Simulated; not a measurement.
Worked sum: energy of one form of Si over another

Consider the energy of one form of Si over another. The value is E(A) − E(B), in meV per atom.

A: Si (R-3m), 6 atoms in the cell; this is a structure built by hand that this text hasn't matched to a measured one.
```
Si
1.0
   -1.92824     3.33980     0.00000
   -3.85647     0.00000     0.00000
   -1.92824     1.11327     9.52106
Si
6
Cartesian
 -1.92824   1.11327   8.33872
 -5.78471   3.33980   1.18234
 -1.92824   1.11327   1.97797
 -1.92824   1.11327   4.36117
 -5.78471   3.33980   5.15989
 -5.78471   3.33980   7.54309
```

B: Si (diamond, Fd-3m), 2 atoms in the cell. Conventional cell: a = b = c = 5.4700 Å, α = β = γ = 90.00°.

The program with PAW potentials; structures come from PBE relaxations, nuclei static, no net charge. The program runs with its default PAW set. Other levels take these structures. The lattices are those relaxed with PBE, so at other levels the solids can be strained, which adds to the spread. A dispersion term (D3(BJ), or D4 for r2SCAN) was computed beside these levels and is taken off wherever the name lacks it.

Total energies of the cells in eV, at zero smearing width. They compare only within one column; the weights balance every element.

| cell | atoms | weight | PBE | r2SCAN+D4 |
|---|---|---|---|---|
| A: Si (R-3m) | 6 | +1 | -3814.82276 | -3835.05031 |
| B: Si (diamond) | 2 | −3 | -1271.61962 | -1278.36436 |

PBE: (-3814.82276) − 3 × (-1271.61962) = 0.036 eV; dividing by 6 atoms gives 6 meV/atom.

r2SCAN+D4: (-3835.05031) − 3 × (-1278.36436) = 0.043 eV; dividing by 6 atoms gives 7 meV/atom.

What follows from the PBE value: Against the thermal energy at 300 K, k_BT = 25.9 meV, the difference of 6.0 meV per atom is 0.23 k_BT. To turn the order at 1000 K, where k_BT = 86.2 meV, the higher one would need 0.070 k_B per atom more entropy.
